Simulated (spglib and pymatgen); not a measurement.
**LiTmGe structure problem**

```cif
data_Ge3Li3Tm3
_chemical_formula_sum 'Li3 Tm3 Ge3'
_space_group_name_H-M_alt 'P-62m'
_space_group_IT_number 189
_space_group_name_Hall 'P -6 -2'
_cell_length_a 6.93721
_cell_length_b 6.93721
_cell_length_c 4.18279
_cell_angle_alpha 90.000
_cell_angle_beta 90.000
_cell_angle_gamma 120.000
loop_
_atom_site_label
_atom_site_type_symbol
_atom_site_symmetry_multiplicity
_atom_site_Wyckoff_symbol
_atom_site_fract_x
_atom_site_fract_y
_atom_site_fract_z
_atom_site_occupancy
Li1 Li 3 g 0.76885 0.76885 0.50000 1
Tm1 Tm 3 f 0.00000 0.57470 0.00000 1
Ge1 Ge 2 d 0.33333 0.66667 0.50000 1
Ge2 Ge 1 a 0.00000 0.00000 0.00000 1
```

**Question.** Compute the powder pattern for Cu Kα radiation (λ = 1.54184 Å).

**Answer.** Simulated powder pattern, Cu Kα, λ = 1.54184 Å (kinematic, ideal powder, no thermal factors, no anomalous dispersion; the 30 strongest lines at most, above 1 %, up to 2θ = 90°):

```
2θ (°)  I/Imax (%)         hkl
------  ----------  ----------
14.75           25  (1 0 -1 0)
21.24           41      (0001)
25.68           36  (1 1 -2 0)
29.74           42  (2 0 -2 0)
33.56           77  (1 1 -2 1)
36.84          100  (2 0 -2 1)
39.69           19  (2 1 -3 0)
43.26           22      (0002)
45.28           12  (3 0 -3 0)
45.45           21  (2 1 -3 1)
50.99           12  (1 1 -2 2)
52.78          9.6  (2 2 -4 0)
53.38           17  (2 0 -2 2)
55.12           25  (3 1 -4 0)
59.74           32  (3 1 -4 1)
60.15           11  (2 1 -3 2)
64.41          8.1  (3 0 -3 2)
70.55          8.0  (2 2 -4 2)
72.04          3.2  (4 1 -5 0)
72.16           13  (3 2 -5 1)
72.53           22  (3 1 -4 2)
73.16          8.1  (1 1 -2 3)
75.12           13  (2 0 -2 3)
76.08          6.3  (4 1 -5 1)
79.82          3.5  (5 0 -5 0)
80.91          4.0  (2 1 -3 3)
83.76           10  (5 0 -5 1)
87.54          7.2  (3 3 -6 1)
87.90          3.9  (4 1 -5 2)
89.43          3.9  (4 2 -6 1)
```

The structure is the DFT-relaxed one (GGA, GGA+U or r2SCAN) of Materials Project entry mp-1205941. (spglib and pymatgen; tolerance 0.01 Å.)
